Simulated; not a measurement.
The Al1–F2 bond of AlF is stretched (multiplicity 1).


Correlated levels freeze the cores.

The values were computed with an electronic-structure code.

Natural occupations of CASSCF(10,8)/cc-pV(D+d)Z:

```tsv
R (Å)	occupations
1.672	2.000 1.999 1.981 1.980 1.980 0.020 0.020 0.019
2.925	2.000 1.999 1.982 1.982 1.967 0.034 0.018 0.018
6.686	2.000 2.000 1.990 1.990 1.010 0.990 0.010 0.010
```

### Question
Count the electrons that have left the 5 most occupied orbitals, and the effectively unpaired electrons Σ min(n, 2 − n).

### Answer

- R = 1.672 Å: 0.06 electrons in the weakly occupied orbitals, 0.12 unpaired
- R = 2.925 Å: 0.07 electrons in the weakly occupied orbitals, 0.14 unpaired
- R = 6.686 Å: 1.01 electrons in the weakly occupied orbitals, 2.02 unpaired
Each bonding pair that breaks into one electron on either fragment adds two; pairs that stay whole add only the little that their own correlation moves into empty orbitals.
